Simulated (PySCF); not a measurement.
H5Si2 (SMILES [SiH2-][SiH3]), charge -1, singlet, at a GFN2-xTB geometry (in this run its highest filled SCF level lies above zero, so its values depend strongly on the basis, on diffuse functions most of all). Base run: B3LYP/6-31G run with PySCF.

PySCF was given this input:
```python
from pyscf import gto, scf, dft

mol = gto.M(
    atom='''
Si   -0.00976104    0.20719031    1.16555194
Si    0.00760232   -0.11378507   -1.03666789
H    -1.12804607   -0.64901443    1.68722910
H     1.12824422   -0.61446770    1.69998357
H     0.03093376   -1.29399949   -1.96731720
H    -1.16363399    0.60709433   -1.61871141
H     1.16272413    0.64271389   -1.60556086
''',
    basis='6-31g',
    charge=-1,
    verbose=4,
)

mf = dft.RKS(mol)
mf.xc = 'b3lyp'
mf.kernel()
mo_i, mo_e, stable_i, stable_e = mf.stability(internal=True, external=True, return_status=True, nroots=6, tol=1e-6)
print('internally stable:', stable_i, ' externally stable:', stable_e)
if not stable_e:
    umf = mf.to_uhf() if not hasattr(mf, 'xc') else mf.to_uks()
    umf.scf_summary = {}
    umf.kernel(umf.make_rdm1(mo_e, umf.mo_occ))
```

The bond that is stretched is that between atoms 4 and 1. A test that says stable can miss a lower solution.

Variants of this job, named by their change:

```csv
change,ΔE vs base (kcal/mol),<S^2>,E after following the instability (Eh),<S^2> there,HOMO-LUMO gap (eV),stability test says
base,0.000,0.000,-,-,5.05,stable
bond × 1.25,9.08,0.000,-,-,5.14,stable
bond × 1.5,28.35,0.000,-,-,4.21,stable
bond × 1.8,48.69,0.000,-,-,3.34,stable
bond × 2.2,66.9,0.000,-581.82240,0.00,2.34,external instability
bond × 3.0,84.1,0.000,-581.81573,0.74,1.08,external instability
```

Where a bond breaks into two radicals, a solution with restricted orbitals usually stops being the lowest and lies too high; an unrestricted one lies lower at the price of spin contamination, which <S^2> shows.
